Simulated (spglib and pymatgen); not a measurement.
Space group C2/c (No. 15); a = 12.8621 Å, b = 13.1086 Å, c = 6.7221 Å, α = γ = 90.00°, β = 114.24°

| atom | site | symmetry | x | y | z |
|---|---|---|---|---|---|
| In | 8f | 1 | 0.2291 | 0.1565 | 0.1537 |
| Ag | 4e | 2 | 0.0000 | 0.0009 | 0.2500 |
| Ag | 4e | 2 | 0.0000 | 0.2769 | 0.2500 |
| Ag | 4b | -1 | 0.0000 | 0.5000 | 0.0000 |
| P | 4e | 2 | 0.0000 | 0.7317 | 0.2500 |
| P | 8f | 1 | 0.2425 | 0.1012 | 0.6390 |
| O | 8f | 1 | 0.1789 | 0.1602 | 0.4209 |
| O | 8f | 1 | 0.4109 | 0.1601 | 0.2810 |
| O | 8f | 1 | 0.1718 | 0.0015 | 0.6288 |
| O | 8f | 1 | 0.2596 | 0.3294 | 0.1713 |
| O | 8f | 1 | 0.4467 | 0.3016 | 0.0448 |
| O | 8f | 1 | 0.1355 | 0.4252 | 0.3258 |

Primitive lattice vectors (Å):
```
 6.4311  -6.5543   0.0000
 6.4311   6.5543   0.0000
-2.7593   0.0000   6.1296
```

Question: Give the reciprocal lattice vectors (with 2π) and the volume of the Brillouin zone.

Answer: rows in 1/Å:
```
 0.4885  -0.4793   0.2199
 0.4885   0.4793   0.2199
 0.0000   0.0000   1.0251
```

Zone volume 0.4800 Å⁻³.

Question: Reduce the Γ-centred 3×3×4 Monkhorst–Pack mesh by symmetry and time reversal: how many points are left?

Answer: 14 of 36.

Coordinates from mp-559520 of the Materials Project (computed, not measured). By spglib and pymatgen, symprec 0.01 Å.
